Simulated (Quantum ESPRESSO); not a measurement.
Field gradients of BeF₂ from the PAW reconstruction of the field gradient on a scalar-relativistic PBE ground state (a modified build of Quantum ESPRESSO, JTH datasets). The input of pw.x:

```
&CONTROL
  calculation = 'scf'
  prefix = 'x'
  pseudo_dir = './pseudo'
  outdir = './out'
  tprnfor = .true.
/
&SYSTEM
  ibrav = 0
  nat = 18
  ntyp = 2
  ecutwfc = 45
  ecutrho = 180
  occupations = 'fixed'
  nbnd = 58
/
&ELECTRONS
  conv_thr = 1e-11
/
ATOMIC_SPECIES
Be 9.012 Be.GGA_PBE-JTH.UPF
F 18.998 F.GGA_PBE-JTH.UPF
CELL_PARAMETERS angstrom
   -4.143105000000     4.143105000000     4.143105000000
    4.143105000000    -4.143105000000     4.143105000000
    4.143105000000     4.143105000000    -4.143105000000
ATOMIC_POSITIONS crystal
Be     0.250000000000     0.500000000000     0.750000000000
Be     0.500000000000     0.250000000000     0.750000000000
Be     0.750000000000     0.500000000000     0.250000000000
Be     0.500000000000     0.750000000000     0.250000000000
Be     0.750000000000     0.250000000000     0.500000000000
Be     0.250000000000     0.750000000000     0.500000000000
F      0.285700000000     0.697700000000     0.697700000000
F      0.302300000000    -0.000000000000     0.588000000000
F     -0.000000000000     0.588000000000     0.302300000000
F      0.412000000000     0.714300000000     0.412000000000
F      0.714300000000     0.412000000000     0.412000000000
F      0.697700000000     0.285700000000     0.697700000000
F     -0.000000000000     0.302300000000     0.588000000000
F      0.588000000000    -0.000000000000     0.302300000000
F      0.588000000000     0.302300000000    -0.000000000000
F      0.412000000000     0.412000000000     0.714300000000
F      0.697700000000     0.697700000000     0.285700000000
F      0.302300000000     0.588000000000    -0.000000000000
K_POINTS automatic
4 4 4 0 0 0
```
Geometry: a computed entry of the Materials Project; it was not checked against measured cells. It is BeF2 in I-43m; whether this form has been observed was not checked. Stability against distortions was not tested.

Vzz is the sum of three terms, each taken along its main axis: the smooth valence density, the ions (nucleus and frozen core) with the augmentation charges of all other spheres, and the all-electron minus smooth density in the atom's own sphere. The split hangs on the datasets.  Cores are frozen. Against all-electron runs on small test molecules, this scheme's |Vzz| missed by −6 to +4 % (−29 % in KF) on F.

```json
[
 {"site": "F (atoms 7, 8, 9, 10, 11, 12, …)", "smooth valence density": "-0.412", "ions and other spheres": "0.606", "own sphere": "[?]", "Vzz (a.u.)": "[?]"}
]
```

Problem. Some entries are withheld; supply them.

Solution. 
- F (atoms 7, 8, 9, 10, 11, 12, …), own sphere: 0.879
- F (atoms 7, 8, 9, 10, 11, 12, …), Vzz (a.u.): 1.074
